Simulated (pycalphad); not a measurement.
Computed with pycalphad from the COST 507 light-alloy database (1999), at 1 atm. These are 1990s assessments: newer ones move some temperatures and phases. Diffusion is slow at the low end, where real alloys seldom reach equilibrium.

Task: How does the equilibrium phase assembly of Al-8.89Cu-11.46Mg (at.%) change on cooling from 827 °C to 77 °C?

Result: 
```
T (°C)              phases above              phases below
------  ------------------------  ------------------------
551.0                     LIQUID           FCC_A1 + LIQUID
506.2            FCC_A1 + LIQUID  FCC_A1 + LIQUID + SPHASE
505.0   FCC_A1 + LIQUID + SPHASE           FCC_A1 + SPHASE
319.5            FCC_A1 + SPHASE     FCC_A1 + SPHASE + TAU
```
Changes were sought between steps of 25 K, so a narrower field can be missed.

Database names, with the compositions (at.%) that they take in these runs: SPHASE: Al 50 Cu 25 Mg 25; TAU: Al 49-51 Mg 39 Cu 9-11. FCC_A1 is fcc.
